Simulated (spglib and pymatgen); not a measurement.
**Ho₆Ni₂₀P₁₃: a form to analyse**

Data:

```cif
data_Ho6Ni20P13
_chemical_formula_sum 'Ho6 Ni20 P13'
_space_group_name_H-M_alt 'P 1'
_space_group_IT_number 1
_cell_length_a 12.62336
_cell_length_b 12.62336
_cell_length_c 3.73298
_cell_angle_alpha 90.000
_cell_angle_beta 90.000
_cell_angle_gamma 120.000
loop_
_space_group_symop_operation_xyz
  'x, y, z'
loop_
_atom_site_label
_atom_site_type_symbol
_atom_site_fract_x
_atom_site_fract_y
_atom_site_fract_z
_atom_site_occupancy
Ho1 Ho 0.47160 0.28110 0.00000 1
Ho2 Ho 0.80950 0.52840 0.00000 1
Ho3 Ho 0.71890 0.19050 0.00000 1
Ho4 Ho 0.18870 0.47060 0.50000 1
Ho5 Ho 0.28190 0.81130 0.50000 1
Ho6 Ho 0.52940 0.71810 0.50000 1
Ni1 Ni 0.19590 0.10370 0.00000 1
Ni2 Ni 0.90780 0.80410 0.00000 1
Ni3 Ni 0.89630 0.09220 0.00000 1
Ni4 Ni 0.66667 0.33333 0.50000 1
Ni5 Ni 0.07710 0.15920 0.50000 1
Ni6 Ni 0.08210 0.92290 0.50000 1
Ni7 Ni 0.84080 0.91790 0.50000 1
Ni8 Ni 0.33333 0.66667 0.00000 1
Ni9 Ni 0.43850 0.02050 0.00000 1
Ni10 Ni 0.58200 0.56150 0.00000 1
Ni11 Ni 0.97950 0.41800 0.00000 1
Ni12 Ni 0.31940 0.06990 0.50000 1
Ni13 Ni 0.75050 0.68060 0.50000 1
Ni14 Ni 0.93010 0.24950 0.50000 1
Ni15 Ni 0.02020 0.58640 0.50000 1
Ni16 Ni 0.56620 0.97980 0.50000 1
Ni17 Ni 0.41360 0.43380 0.50000 1
Ni18 Ni 0.24300 0.32060 0.00000 1
Ni19 Ni 0.07760 0.75700 0.00000 1
Ni20 Ni 0.67940 0.92240 0.00000 1
P1 P 0.52530 0.13750 0.50000 1
P2 P 0.61220 0.47470 0.50000 1
P3 P 0.86250 0.38780 0.50000 1
P4 P 0.28150 0.23160 0.50000 1
P5 P 0.95010 0.71850 0.50000 1
P6 P 0.76840 0.04990 0.50000 1
P7 P 0.13810 0.61490 0.00000 1
P8 P 0.47680 0.86190 0.00000 1
P9 P 0.38510 0.52320 0.00000 1
P10 P 0.04990 0.28410 0.00000 1
P11 P 0.23420 0.95010 0.00000 1
P12 P 0.71590 0.76580 0.00000 1
P13 P 0.00000 0.00000 0.00000 1
```

### Question
Find the space group, the conventional cell and the occupied Wyckoff positions.

### Answer
Hexagonal, point group -6, Pearson symbol hP39; the primitive cell holds 39 atoms. Sites, in one of the equivalent choices of origin:

Space group P-6 (No. 174); a = b = 12.6234 Å, c = 3.7330 Å, α = β = 90.00°, γ = 120.00°

```json
[
 {"atom": "Ho", "site": "3j", "symmetry": "m..", "x": "0.4716", "y": "0.2811", "z": "0.0000"},
 {"atom": "Ho", "site": "3k", "symmetry": "m..", "x": "0.1887", "y": "0.4706", "z": "0.5000"},
 {"atom": "Ni", "site": "3j", "symmetry": "m..", "x": "0.1959", "y": "0.1037", "z": "0.0000"},
 {"atom": "Ni", "site": "1f", "symmetry": "-6..", "x": "0.6667", "y": "0.3333", "z": "0.5000"},
 {"atom": "Ni", "site": "3k", "symmetry": "m..", "x": "0.0771", "y": "0.1592", "z": "0.5000"},
 {"atom": "Ni", "site": "1c", "symmetry": "-6..", "x": "0.3333", "y": "0.6667", "z": "0.0000"},
 {"atom": "Ni", "site": "3j", "symmetry": "m..", "x": "0.4385", "y": "0.0205", "z": "0.0000"},
 {"atom": "Ni", "site": "3k", "symmetry": "m..", "x": "0.3194", "y": "0.0699", "z": "0.5000"},
 {"atom": "Ni", "site": "3k", "symmetry": "m..", "x": "0.0202", "y": "0.5864", "z": "0.5000"},
 {"atom": "Ni", "site": "3j", "symmetry": "m..", "x": "0.2430", "y": "0.3206", "z": "0.0000"},
 {"atom": "P", "site": "3k", "symmetry": "m..", "x": "0.5253", "y": "0.1375", "z": "0.5000"},
 {"atom": "P", "site": "3k", "symmetry": "m..", "x": "0.2815", "y": "0.2316", "z": "0.5000"},
 {"atom": "P", "site": "3j", "symmetry": "m..", "x": "0.1381", "y": "0.6149", "z": "0.0000"},
 {"atom": "P", "site": "3j", "symmetry": "m..", "x": "0.0499", "y": "0.2841", "z": "0.0000"},
 {"atom": "P", "site": "1a", "symmetry": "-6..", "x": "0.0000", "y": "0.0000", "z": "0.0000"}
]
```

Structure: Materials Project mp-1212289, relaxed with DFT. (spglib and pymatgen; tolerance 0.01 Å.)
